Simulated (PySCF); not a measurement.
Gas-phase reaction: 2 SiO(OH)2 + 2 Si2H6 = 4 H3SiOH + Si2O2

Energies from PySCF, thermal terms from the rigid-rotor harmonic-oscillator model, ideal gas at 1 bar. † marks an energy on the PBE0/def2-TZVP geometry and frequencies. MP2 and CCSD(T) freeze the core. All species are closed-shell singlets. SiO(OH)2, H3SiOH, Si2O2: computed as isolated molecules; such fragments, hydroxides, amides, oligomers or adducts are transient or little studied in the gas. MP2 isn't extrapolated to the basis-set limit; its ΔH°(298 K) is -71.0 kJ in def2-SVP and -75.4 kJ in def2-TZVPP. CCSD(T) isn't extrapolated to the basis-set limit; its ΔH°(298 K) is -91.2 kJ in def2-SVP and -85.5 kJ in def2-TZVPP. The harmonic model lacks anharmonicity and excited electronic states, which grow with temperature; levels with a mode under 35 cm⁻¹ are left out. Internal rotation in SiO(OH)2, Si2H6, H3SiOH is treated as a harmonic vibration of one conformer, which makes the entropy rough.

```csv
level,"ΔE electronic, kJ","ΔH°(298 K), kJ","ΔS°(298 K), J/K","ΔG°(2500 K), kJ"
BLYP/def2-TZVP†,-71,-73,170,-438
CCSD(T)/def2-SVP†,-90,-91,170,-457
HF/def2-TZVP†,-140,-142,170,-507
M06-2X/def2-TZVP†,-111,-112,170,-478
MP2/def2-SVP†,-69,-71,170,-437
LDA/def2-TZVP†,-17,-18,170,-384
ωB97X-V/def2-TZVP†,-70,-71,170,-437
```
ΔH° is lowest at HF/def2-TZVP† and highest at LDA/def2-TZVP†. No reference value is set beside these.
